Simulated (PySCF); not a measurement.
Gas-phase reaction: (CH3)2Si + H3SiCCH = 2 CH3SiH + 2 CH

Method: PySCF energies (xtb for GFN2) plus ideal-gas RRHO corrections (1 bar). † marks an energy on the PBE0/def2-TZVP geometry and frequencies; other levels use their own. 6-31G* has spherical d functions here. Open shells (unrestricted): CH (multiplicity 2); the rest are closed-shell singlets. GFN2 has no spin-polarisation term. Spin-orbit splitting is ignored; it lowers the true energy and changes the entropy of CH. B3LYP is the form with VWN-RPA correlation. (CH3)2Si, CH3SiH: computed as isolated molecules; such fragments, hydroxides, amides, oligomers or adducts are transient or little studied in the gas. Warning, spin contamination: CH (B3LYP/def2-TZVP†, M06-2X/def2-TZVP†, PBE0/def2-TZVP, r2SCAN/def2-TZVP†, LDA/def2-TZVP†, ωB97M-V/def2-TZVP†, ωB97X-V/def2-TZVP†).

| level | ΔH°(298 K), kJ |
|---|---|
| B3LYP/6-31G* | (withheld) |
| B3LYP/def2-TZVP† | 1197 |
| GFN2-xTB | (withheld) |
| M06-2X/def2-TZVP† | (withheld) |
| PBE0/def2-TZVP | 1239 |
| r2SCAN/def2-TZVP† | 1249 |
| LDA/def2-TZVP† | (withheld) |
| ωB97M-V/def2-TZVP† | 1220 |
| ωB97X-V/def2-TZVP† | 1223 |

### Question
Fill in the missing entries.

### Answer

- B3LYP/6-31G*, ΔH°(298 K), kJ: 1194
- GFN2-xTB, ΔH°(298 K), kJ: 1376
- M06-2X/def2-TZVP†, ΔH°(298 K), kJ: 1232
- LDA/def2-TZVP†, ΔH°(298 K), kJ: 1416
